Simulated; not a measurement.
The work function (top / bottom face where they differ) in a series of structures.

Cell A: a slab of TaN (rock salt, Fm-3m) cut along (100), 33 atoms, square cell of 6.25 Å (39.0 Å²), symmetry P4mm within 0.02 Å, 9.6 Å thick under 15 Å of vacuum, in-plane vectors held at the crystal's; planes from bottom to top: Ta4N4 × 4 | O; added, foreign or displaced atoms, above the top plane and below the bottom plane: N bound to 5 Ta at 2.18–2.70 Å; O bound to 1 Ta at 1.73 Å; partly filled levels (a metallic host or states in the gap) with PBE; spin state with PBE: run without spin, k-point mesh 4×4×1.
```yaml
crystal:
  lattice:
    - [6.24692, 0.00000, 0.00000]
    - [0.00000, 6.24692, 0.00000]
    - [0.00000, 0.00000, 24.94873]
  atoms:
    - { symbol: Ta, position: [0.01562, 0.01562, 0.32356] }
    - { symbol: N, position: [0.25000, 0.25000, 0.29603] }
    - { symbol: N, position: [0.99893, 0.99893, 0.41142] }
    - { symbol: Ta, position: [0.25000, 0.25000, 0.40413] }
    - { symbol: Ta, position: [0.00008, 0.00008, 0.50382] }
    - { symbol: N, position: [0.25000, 0.25000, 0.49390] }
    - { symbol: N, position: [0.00311, 0.00311, 0.59354] }
    - { symbol: Ta, position: [0.25000, 0.25000, 0.61140] }
    - { symbol: Ta, position: [0.01562, 0.48438, 0.32356] }
    - { symbol: N, position: [0.25000, 0.75000, 0.31092] }
    - { symbol: N, position: [0.99893, 0.50107, 0.41142] }
    - { symbol: Ta, position: [0.25000, 0.75000, 0.40220] }
    - { symbol: Ta, position: [0.00008, 0.49992, 0.50382] }
    - { symbol: N, position: [0.25000, 0.75000, 0.49359] }
    - { symbol: N, position: [0.00311, 0.49689, 0.59354] }
    - { symbol: Ta, position: [0.25000, 0.75000, 0.58005] }
    - { symbol: Ta, position: [0.48438, 0.01562, 0.32356] }
    - { symbol: N, position: [0.75000, 0.25000, 0.31092] }
    - { symbol: N, position: [0.50107, 0.99893, 0.41142] }
    - { symbol: Ta, position: [0.75000, 0.25000, 0.40220] }
    - { symbol: Ta, position: [0.49992, 0.00008, 0.50382] }
    - { symbol: N, position: [0.75000, 0.25000, 0.49359] }
    - { symbol: N, position: [0.49689, 0.00311, 0.59354] }
    - { symbol: Ta, position: [0.75000, 0.25000, 0.58005] }
    - { symbol: Ta, position: [0.48438, 0.48438, 0.32356] }
    - { symbol: N, position: [0.75000, 0.75000, 0.31969] }
    - { symbol: N, position: [0.50107, 0.50107, 0.41142] }
    - { symbol: Ta, position: [0.75000, 0.75000, 0.40374] }
    - { symbol: Ta, position: [0.49992, 0.49992, 0.50382] }
    - { symbol: N, position: [0.75000, 0.75000, 0.49518] }
    - { symbol: N, position: [0.49689, 0.49689, 0.59354] }
    - { symbol: Ta, position: [0.75000, 0.75000, 0.58208] }
    - { symbol: O, position: [0.25000, 0.25000, 0.68066] }
```

Cell B: a slab of TaN (rock salt, Fm-3m) cut along (100), 9 atoms, square cell of 3.12 Å (9.8 Å²), symmetry P4mm within 0.02 Å, 8.9 Å thick under 16 Å of vacuum, in-plane vectors held at the crystal's; planes from bottom to top: TaN × 3 | N | Ta | O; added, foreign or displaced atoms, above the top plane: O bound to 1 Ta at 1.71 Å; partly filled levels (a metallic host or states in the gap) with PBE; spin state with PBE: run without spin, k-point mesh 9×9×1.
```
CELL_PARAMETERS angstrom
      3.12346     0.00000     0.00000
      0.00000     3.12346     0.00000
      0.00000     0.00000    24.94873
ATOMIC_POSITIONS crystal
  Ta 0.00000 0.00000 0.32674
  N  0.50000 0.50000 0.31247
  N  0.00000 0.00000 0.40699
  Ta 0.50000 0.50000 0.41036
  Ta 0.00000 0.00000 0.49496
  N  0.50000 0.50000 0.50007
  N  0.00000 0.00000 0.58238
  Ta 0.50000 0.50000 0.60225
  O  0.50000 0.50000 0.67069
```

Plane-wave PAW calculations with the program, its default PAW set, cutoff 420 eV, 500 eV for r2SCAN. The structures are at rest with PBE, within the held lattices; other levels are single points on them. Neutral cells; Fermi-Dirac smearing of at most 0.05 eV in the solids, energies taken to zero width. The lattices are those relaxed with PBE, so at other levels the solids can be strained, which adds to the spread. Larger cells are relaxed from a start prepared with the learned potential CHGNet, on a coarser mesh till forces fall under 0.03 eV/Å, which some starts already meet. Cells are local rest points, mostly with their start's symmetry. The runs are scalar-relativistic, without spin-orbit coupling. Values are for these cell sizes. A dispersion term ran beside these levels; it doesn't touch the electrons. Vacuum level less Fermi level; the slabs are metallic.

Give the work function (top / bottom face where they differ) (eV) at the level r2SCAN, cell by cell.


| system | r2SCAN |
|---|---|
| A | 4.76 / 3.40 |
| B | 8.05 / 2.96 |

With r2SCAN the top face's value of B exceeds that of A by 3.29 eV.

How do the other levels compare?


```tsv
cell	PBE
A	4.75 / 3.44
B	7.85 / 3.06
```

With PBE the top face's value of B exceeds that of A by 3.1 eV.
